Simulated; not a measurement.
DFT, PBE, plane waves, the program's default PAW files: Sr2ScSbO6, atoms displaced (from the phase in space group 14, mp-1106218) (O12Sc2Sr4Sb2), 20 atoms. Basis and mesh were picked for this test and aren't claimed converged.

cell: 5.77, 5.75, 9.96 Å; 90, 125.3, 90°
distance to the nearest atom: 1.96 to 2.59 Å
task: single point
k mesh: 4×4×4
hamiltonian.xc: pbe
kind of files: paw
scf.occupations.method: fermi_dirac
scf.occupations.width: 0.05 eV
output.forces: true
binding of workers (--pin): off
k-point pools (--kpoint-pools): 1
memory maximum (--max-ram): 8GiB
accuracy: medium (default)
basis.precision: auto (default)
basis.xc_grid: 2 (default)
scf.mixing.algorithm: auto (default)
scf.mixing.preconditioner: auto (default)
scf.convergence.dr2_threshold: 2.69848e-07 (default)
scf.lower_state_search: light (default)
k-points after symmetry: 36
bands at the start: 102
electrons: 164
plane waves at Γ: 5295
cutoff (eV): 420
FFT grid: 40×40×72
symmetry operations: 1

One run each.

All on 4 threads. Base settings, kept where nothing else is said: scf.eigensolver.kind = auto (default), scf.eigensolver.mixed_precision = false (default), scf.eigensolver.cushion = auto (default), scf.eigensolver.full_accuracy = false (default), scf.algorithm = auto (default) (scf.eigensolver.max_subspace_factor, scf.eigensolver.real_solve not set). The settings tried:
- scf.eigensolver.full_accuracy = true
- the base settings
- scf.eigensolver.real_solve = false
- scf.eigensolver.kind = davidson, scf.eigensolver.mixed_precision = true
- scf.eigensolver.kind = davidson, scf.eigensolver.max_subspace_factor = 6
- scf.algorithm = density_mixing
- scf.algorithm = direct_min
- scf.eigensolver.mixed_precision = true
- scf.eigensolver.kind = davidson, scf.eigensolver.max_subspace_factor = 2
- scf.eigensolver.kind = davidson
- scf.eigensolver.kind = davidson, scf.eigensolver.cushion = true

Question: Name the extremes by applications of H to a band: fewest, most, and any that don't converge.

Answer: Fewest applications of H to a band, with those close behind: scf.eigensolver.real_solve = false (72358); the base settings (72431); scf.algorithm = density_mixing (72431). Most among those that reach the base run's result: scf.algorithm = direct_min (186188). All converged.

```
setting                                                                   applications of H to a band  SCF iterations (all cycles of the run, searches included)        end
------------------------------------------------------------------------  ---------------------------  ---------------------------------------------------------  ---------
scf.eigensolver.real_solve = false                                                              72358                                                          8  converged
the base settings                                                                               72431                                                          8  converged
scf.algorithm = density_mixing                                                                  72431                                                          8  converged
scf.eigensolver.kind = davidson, scf.eigensolver.max_subspace_factor = 6                        83425                                                          7  converged
scf.eigensolver.kind = davidson                                                                 88300                                                          7  converged
scf.eigensolver.kind = davidson, scf.eigensolver.mixed_precision = true                         89274                                                          7  converged
scf.eigensolver.mixed_precision = true                                                          89274                                                          7  converged
scf.eigensolver.kind = davidson, scf.eigensolver.max_subspace_factor = 2                        90132                                                          6  converged
scf.eigensolver.kind = davidson, scf.eigensolver.cushion = true                                 91716                                                          7  converged
scf.eigensolver.full_accuracy = true                                                           144131                                                          7  converged
scf.algorithm = direct_min                                                                     186188                                                          7  converged
```

An iteration's cost differs between solvers, so these counts don't give the time.

Keys are those of the program.
